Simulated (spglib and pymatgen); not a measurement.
# GaH3NF3 in Aem2

Space group Aem2 (No. 39); a = 5.584 Å, b = 5.520 Å, c = 9.649 Å, α = β = γ = 90.00°

```
atom  site  symmetry       x       y       z
----  ----  --------  ------  ------  ------
Ga      4c       .m.  0.2501  0.2500  0.3912
H       4c       .m.  0.0346  0.2500  0.6273
H       8d         1  0.7116  0.0981  0.1380
N       4c       .m.  0.2120  0.2500  0.5956
F       4b       ..2  0.5000  0.5000  0.3984
F       4a       ..2  0.0000  0.0000  0.3754
F       4c       .m.  0.2741  0.2500  0.1976
```

Question: List all atoms of the conventional cell.

Answer: 32 atoms, in fractional coordinates:

```tsv
atom	x	y	z
Ga	0.2501	0.2500	0.3912
Ga	0.2501	0.7500	0.8912
Ga	0.7499	0.2500	0.8912
Ga	0.7499	0.7500	0.3912
H	0.0346	0.2500	0.6273
H	0.0346	0.7500	0.1273
H	0.9654	0.2500	0.1273
H	0.9654	0.7500	0.6273
H	0.2884	0.0981	0.6380
H	0.2884	0.4019	0.6380
H	0.2884	0.5981	0.1380
H	0.2884	0.9019	0.1380
H	0.7116	0.0981	0.1380
H	0.7116	0.4019	0.1380
H	0.7116	0.5981	0.6380
H	0.7116	0.9019	0.6380
N	0.2120	0.2500	0.5956
N	0.2120	0.7500	0.0956
N	0.7880	0.2500	0.0956
N	0.7880	0.7500	0.5956
F	0.5000	0.0000	0.3984
F	0.5000	0.0000	0.8984
F	0.5000	0.5000	0.3984
F	0.5000	0.5000	0.8984
F	0.0000	0.0000	0.3754
F	0.0000	0.0000	0.8754
F	0.0000	0.5000	0.3754
F	0.0000	0.5000	0.8754
F	0.2741	0.2500	0.1976
F	0.2741	0.7500	0.6976
F	0.7259	0.2500	0.6976
F	0.7259	0.7500	0.1976
```

The structure is the DFT-relaxed one (GGA, GGA+U or r2SCAN) of Materials Project entry mp-643759. (spglib and pymatgen; tolerance 0.01 Å.)
